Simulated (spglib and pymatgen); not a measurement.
A powder of Ba3GdIrRuO9 is hexagonal.

Simulated powder pattern, Ag Kα, λ = 0.560885 Å (kinematic, ideal powder, no thermal factors, no anomalous dispersion; the 18 strongest lines at most, above 1 %, up to 2θ = 30°):

```json
[
 {"2θ (°)": "6.58", "I/Imax (%)": "14"},
 {"2θ (°)": "9.00", "I/Imax (%)": "19"},
 {"2θ (°)": "10.68", "I/Imax (%)": "64"},
 {"2θ (°)": "10.77", "I/Imax (%)": "100"},
 {"2θ (°)": "12.51", "I/Imax (%)": "12"},
 {"2θ (°)": "14.05", "I/Imax (%)": "15"},
 {"2θ (°)": "15.19", "I/Imax (%)": "39"},
 {"2θ (°)": "16.45", "I/Imax (%)": "16"},
 {"2θ (°)": "18.66", "I/Imax (%)": "28"},
 {"2θ (°)": "18.71", "I/Imax (%)": "24"},
 {"2θ (°)": "19.70", "I/Imax (%)": "14"},
 {"2θ (°)": "19.78", "I/Imax (%)": "8.1"},
 {"2θ (°)": "21.64", "I/Imax (%)": "22"},
 {"2θ (°)": "22.51", "I/Imax (%)": "15"},
 {"2θ (°)": "24.19", "I/Imax (%)": "14"},
 {"2θ (°)": "28.44", "I/Imax (%)": "9.7"},
 {"2θ (°)": "28.72", "I/Imax (%)": "8.6"},
 {"2θ (°)": "28.75", "I/Imax (%)": "13"}
]
```

### Question
Assign Miller indices and find the cell.

### Answer
Centring P, a = b = 5.977 Å, c = 14.827 Å, α = β = 90.00°, γ = 120.00°. Lines: 6.58° (1 0 -1 1), 9.00° (1 0 -1 3), 10.68° (1 0 -1 4), 10.77° (1 1 -2 0), 12.51° (1 0 -1 5), 14.05° (2 0 -2 3), 15.19° (2 0 -2 4), 16.45° (1 0 -1 7), 18.66° (2 1 -3 4), 18.71° (3 0 -3 0), 19.70° (2 0 -2 7), 19.78° (2 1 -3 5), 21.64° (2 2 -4 0), 22.51° (2 1 -3 7), 24.19° (3 1 -4 4), 28.44° (1 1 -2 12), 28.72° (3 2 -5 4), 28.75° (4 1 -5 0). The structure behind the pattern has space group P6₃mc (No. 186); the lines alone need not fix it.

The structure is the DFT-relaxed one (GGA, GGA+U or r2SCAN) of Materials Project entry mp-1228796. (spglib and pymatgen; tolerance 0.01 Å.)
